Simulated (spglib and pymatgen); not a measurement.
## Ho₃Ga₅: one structure

Given:

```
Ho3Ga5
1.0
   11.34937     0.00000     0.00000
    0.00000     9.55040     0.00000
    0.00000     0.00000     6.05854
Ho Ga
12 20
Cartesian
  0.87140   7.16280   5.14388
 10.47797   2.38760   0.91466
  4.80328   2.38760   2.11461
  6.54609   7.16280   3.94393
  3.98896   4.87128   5.38550
  7.36041   4.67912   0.67304
  1.68572   4.67912   2.35623
  9.66365   4.87128   3.70231
  9.66365   9.45432   3.70231
  1.68572   0.09608   2.35623
  7.36041   0.09608   0.67304
  3.98896   9.45432   5.38550
  1.02337   0.51477   5.28583
 10.32600   9.03563   0.77271
  4.65131   9.03563   2.25656
  6.69806   0.51477   3.80198
  6.69806   4.26043   3.80198
  4.65131   5.28997   2.25656
 10.32600   5.28997   0.77271
  1.02337   4.26043   5.28583
  2.87082   7.16280   1.07236
  8.47855   2.38760   4.98618
  2.80386   2.38760   4.10163
  8.54551   7.16280   1.95691
  0.04755   7.16280   2.25456
 11.30182   2.38760   3.80398
  5.62713   2.38760   5.28383
  5.72224   7.16280   0.77471
  3.42524   7.16280   3.62222
  7.92413   2.38760   2.43632
  2.24945   2.38760   0.59295
  9.09992   7.16280   5.46559
```

Task: Determine the space group and list the independent atoms.

Result: Orthorhombic, point group mmm, Pearson symbol oP32; the primitive cell holds 32 atoms. Sites, in one of the equivalent choices of origin:

Space group Pnma (No. 62); a = 11.3494 Å, b = 9.5504 Å, c = 6.0585 Å, α = β = γ = 90.00°

```csv
atom,site,symmetry,x,y,z
Ho,4c,.m.,0.4232,0.2500,0.3490
Ho,8d,1,0.1485,0.0101,0.3889
Ga,8d,1,0.0902,0.0539,0.8725
Ga,4c,.m.,0.2471,0.2500,0.6770
Ga,4c,.m.,0.0042,0.7500,0.3721
Ga,4c,.m.,0.1982,0.2500,0.0979
```

Coordinates from mp-1197590 of the Materials Project (computed, not measured). Analysis: spglib and pymatgen, 0.01 Å.
